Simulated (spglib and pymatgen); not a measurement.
Simulated powder pattern, Fe Kα, λ = 1.93735 Å (kinematic, ideal powder, no thermal factors, no anomalous dispersion; the 14 strongest lines at most, above 1 %, up to 2θ = 90°):

```csv
2θ (°),I/Imax (%)
29.72,74
32.97,100
42.53,16
49.14,2.6
51.75,7.8
54.83,60
60.82,21
61.71,15
69.14,15
69.97,13
71.76,16
84.66,9.2
85.58,9.6
87.14,15
```

Q: Pick the candidate that matches the pattern.
A) PbS, Cmcm (No. 63), a = 4.1599 Å, b = 11.9826 Å, c = 4.2793 Å, α = β = γ = 90.00°
B) PbF3, P4₂/mcm (No. 132), a = b = 5.3422 Å, c = 8.8780 Å, α = β = γ = 90.00°
C) PbSe, Cmcm (No. 63), a = 4.3098 Å, b = 12.2679 Å, c = 4.4505 Å, α = β = γ = 90.00°
D) PbF2, Pnma (No. 62), a = 6.4081 Å, b = 3.8796 Å, c = 7.6638 Å, α = β = γ = 90.00°

A: B, PbF3, P4₂/mcm (No. 132), a = b = 5.3422 Å, c = 8.8780 Å, α = β = γ = 90.00°

Other candidates: PbF2, DFT-relaxed, Materials Project mp-2511; PbS, DFT-relaxed, Materials Project mp-1018115; PbSe, DFT-relaxed, Materials Project mp-1063670.

Structure: Materials Project mp-20652, relaxed with DFT. Worked out with spglib and pymatgen to 0.01 Å.
